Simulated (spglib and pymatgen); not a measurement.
An unreduced description of a crystal follows.

```yaml
crystal:
  lattice:
    - [3.59247, 0.00000, -3.59247]
    - [-3.59247, 0.00000, 0.00000]
    - [0.00000, 3.59247, 0.00000]
  atoms:
    - { symbol: Cu, position: [0.45335, 0.18476, 0.26744] }
    - { symbol: Cu, position: [0.95335, 0.68476, 0.76744] }
    - { symbol: Cu, position: [0.95335, 0.18476, 0.26744] }
    - { symbol: Li, position: [0.45335, 0.68476, 0.76744] }
```

Q: Determine the space group and list the independent atoms.

A: Cubic, point group m-3m, Pearson symbol cP4, Cu3Au type structure; the primitive cell holds 4 atoms. Sites, in one of the equivalent choices of origin:

Space group Pm-3m (No. 221); a = b = c = 3.5925 Å, α = β = γ = 90.00°

```csv
atom,site,symmetry,x,y,z
Li,1a,m-3m,0.0000,0.0000,0.0000
Cu,3c,4/mm.m,0.0000,0.5000,0.5000
```

Coordinates from mp-1185312 of the Materials Project (computed, not measured). Worked out with spglib and pymatgen to 0.01 Å.
